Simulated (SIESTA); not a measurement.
A self-consistent single point of GaSb (R3m, 2 atoms in the cell) with SIESTA.

Method of the run: GGA PBEsol, numerical atomic orbitals TZP, PseudoDojo PBEsol standard norm-conserving potentials (rewritten from UPF to PSML) in SIESTA 5.4.2.

```yaml
crystal:
  lattice:
    - [0.00000, 3.06525, 3.06525]
    - [3.06525, 0.00000, 3.06525]
    - [3.06525, 3.06525, 0.00000]
  atoms:
    - { symbol: Ga, position: [0.00471, 0.00471, 0.00471] }
    - { symbol: Sb, position: [0.25000, 0.25000, 0.25000] }
```

Reference input (self-consistent single point, DFT, GGA PBEsol, numerical atomic orbitals TZP, PseudoDojo PBEsol standard norm-conserving potentials (rewritten from UPF to PSML)): XC.functional = GGA; XC.authors = PBEsol; potentials = PseudoDojo PBEsol standard; PAO.BasisSize = TZP; PAO.EnergyShift = 0.01 Ry; MeshCutoff = 300 Ry; kgrid.MonkhorstPack = 6 6 6; OccupationFunction = FD; ElectronicTemperature = 0.02 eV; MaxSCFIterations = 150; SCF.Mixer.Method = Broyden; SCF.Mixer.Weight = 0.1. This run's input differs from it in these lines:

```diff
@@ -28,8 +28,8 @@
 %block kgrid.MonkhorstPack
-    6   0   0  0.0
-    0   6   0  0.0
-    0   0   6  0.0
+   18   0   0  0.0
+    0  18   0  0.0
+    0   0  18  0.0
 %endblock kgrid.MonkhorstPack
 OccupationFunction           FD
-ElectronicTemperature        0.02 eV
+ElectronicTemperature        0.05 eV
```

The program printed (abridged):

```
        iscf     Eharris(eV)        E_KS(eV)     FreeEng(eV)     dDmax    Ef(eV) dHmax(eV)
   scf:    1    -4546.362088    -4545.588749    -4545.588831  1.386660 -3.290860  3.200182
   scf:    2    -4545.682468    -4545.636147    -4545.636240  0.038169 -3.342300  2.729934
   scf:    3    -4545.859377    -4545.763981    -4545.764128  0.181606 -3.600914  0.243935
   scf:    4    -4545.765285    -4545.764656    -4545.764803  0.006208 -3.605430  0.143085
   scf:    5    -4545.765716    -4545.765326    -4545.765468  0.006195 -3.593732  0.055221
   scf:    6    -4545.765404    -4545.765366    -4545.765509  0.002108 -3.584792  0.050379
   scf:    7    -4545.765436    -4545.765405    -4545.765551  0.003819 -3.579922  0.001649
   scf:    8    -4545.765405    -4545.765405    -4545.765551  0.000067 -3.579945  0.000509
   scf:    9    -4545.765405    -4545.765405    -4545.765551  0.000010 -3.579937  0.000529
SCF Convergence by DM+H criterion
max |DM_out - DM_in|         :     0.0000095593
max |H_out - H_in|      (eV) :     0.0005287354
SCF cycle converged after 9 iterations

Using DM_out to compute the final energy and forces

siesta: E_KS(eV) =            -4545.7654

siesta: E_KS - E_eggbox =     -4545.7654

siesta: Atomic forces (eV/Ang):
     1   -0.244590   -0.244590   -0.244589
     2    0.245051    0.245051    0.245051
   Tot    0.000461    0.000461    0.000462
   Max    0.245051
   Res    0.244821    sqrt( Sum f_i^2 / 3N )
   Max    0.245051    constrained

Stress tensor Voigt[x,y,z,yz,xz,xy] (kbar):       -0.87       -0.87       -0.87       -7.59       -7.59       -7.59
(Free)E + p*V (eV/cell)    -4545.7344
Target enthalpy (eV/cell)    -4545.7656

siesta: Program's energy decomposition (eV):
siesta: FreeEng =     -4545.765551

   [... lines left out ...]
siesta:    -0.000540   -0.004737   -0.004737
siesta:    -0.004737   -0.000540   -0.004737
siesta:    -0.004737   -0.004737   -0.000540

siesta: Cell volume =         57.600692 Ang**3

siesta: Pressure (static):
siesta:                Solid            Molecule  Units
siesta:           0.00000588         -0.00006373  Ry/Bohr**3
siesta:           0.00054004         -0.00585139  eV/Ang**3
siesta:           0.86523171         -9.37495394  kBar
```

The run converged in 9 iterations. Against the reference run the free energy goes down by 16.3 meV/atom, the pressure goes from 0.19 to 0.09 GPa and the largest force goes from 0.414 to 0.424 eV/Å.

The starting cell has typed, rounded lattice constants, without a prior relaxation at this level. Its lattice was rescaled by up to half a per cent. One atom was moved a little off its site on purpose. Values carry the incompleteness of an atom-centred basis. The run gives no clean gap (levels at the Fermi energy touch, overlap or are partly filled at this smearing), which alone does not show that the compound is a metal.

Cost on one core of a shared machine: roughly 3 min.
